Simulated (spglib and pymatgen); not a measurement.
```cif
data_C9H9O18Tm3
_chemical_formula_sum 'Tm3 H9 C9 O18'
_space_group_name_H-M_alt 'R3m :H'
_space_group_IT_number 160
_space_group_name_Hall 'R 3 -2"'
_cell_length_a 10.36870
_cell_length_b 10.36870
_cell_length_c 3.93861
_cell_angle_alpha 90.000
_cell_angle_beta 90.000
_cell_angle_gamma 120.000
loop_
_atom_site_label
_atom_site_type_symbol
_atom_site_symmetry_multiplicity
_atom_site_Wyckoff_symbol
_atom_site_fract_x
_atom_site_fract_y
_atom_site_fract_z
_atom_site_occupancy
Tm1 Tm 3 a 0.00000 0.00000 0.99975 1
H1 H 9 b 0.17216 0.34432 0.18627 1
C1 C 9 b 0.02577 0.51289 0.12001 1
O1 O 9 b 0.26174 0.13087 0.01948 1
O2 O 9 b 0.08337 0.16674 0.50533 1
```

Question: Decompose the zone-centre vibrations into irreducible representations and say which are IR or Raman active.

Answer: Point group 3m, 13 atoms in the primitive cell, 39 modes. Γ = 9A1 + 4A2 + 13E. Acoustic: A1 + E. IR active: 8A1 + 12E. Raman active: 8A1 + 12E. Silent: 4A2. (Labels as in phonopy's character tables, standard setting.)

Question: State what symmetry allows for the dielectric, piezoelectric and elastic tensors.

Answer: 
| Item | Result |
|---|---|
| Point group | 3m |
| Centre of inversion | no |
| Chiral (Sohncke) group | no |
| Spontaneous polarisation | allowed, components z |
| Dielectric tensor | 2 independent; non-zero ε11, ε22, ε33 |
| Piezoelectric tensor | 4 independent; non-zero d15, d16, d21, d22, d24, d31, d32, d33 |
| Elastic tensor | 6 independent; non-zero C11, C12, C13, C14, C22, C23, C24, C33, C44, C55, C56, C66 |

(Cartesian frame: a along x, b in the xy plane; Voigt indices.)

Structure: Materials Project mp-642999, relaxed with DFT. By spglib and pymatgen, symprec 0.01 Å.
